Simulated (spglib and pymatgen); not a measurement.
KSmGeSe4: one structure

Space group P2₁ (No. 4); a = 6.899 Å, b = 7.113 Å, c = 9.160 Å, α = γ = 90.00°, β = 107.67°

| atom | site | symmetry | x | y | z |
|---|---|---|---|---|---|
| K | 2a | 1 | 0.7545 | 0.2076 | 0.0624 |
| Sm | 2a | 1 | 0.2710 | 0.7031 | 0.4488 |
| Ge | 2a | 1 | 0.2774 | 0.2370 | 0.6737 |
| Se | 2a | 1 | 0.4670 | 0.9761 | 0.2757 |
| Se | 2a | 1 | 0.5139 | 0.4623 | 0.2938 |
| Se | 2a | 1 | 0.0741 | 0.2408 | 0.8387 |
| Se | 2a | 1 | 0.0660 | 0.3091 | 0.4219 |

Problem. With the formal charges K +1, Sm +3, Ge +4, Se -2, give the electrostatic site potentials and the Ewald energy per formula unit.

Solution. Ewald energy -170.55 eV per KSmGeSe4 (-16455 kJ/mol). Potentials: K (2a) -10.83 V, Sm (2a) -19.70 V, Ge (2a) -30.15 V, Se (2a at 0.467, 0.976, 0.276) 18.62 V, Se (2a at 0.514, 0.462, 0.294) 18.96 V, Se (2a at 0.074, 0.241, 0.839) 16.67 V, Se (2a at 0.066, 0.309, 0.422) 21.03 V (zero of potential: the cell average). This is the point-charge term alone, without repulsion, polarisation or covalency.

Coordinates from mp-11634 of the Materials Project (computed, not measured). By spglib and pymatgen, symprec 0.01 Å.
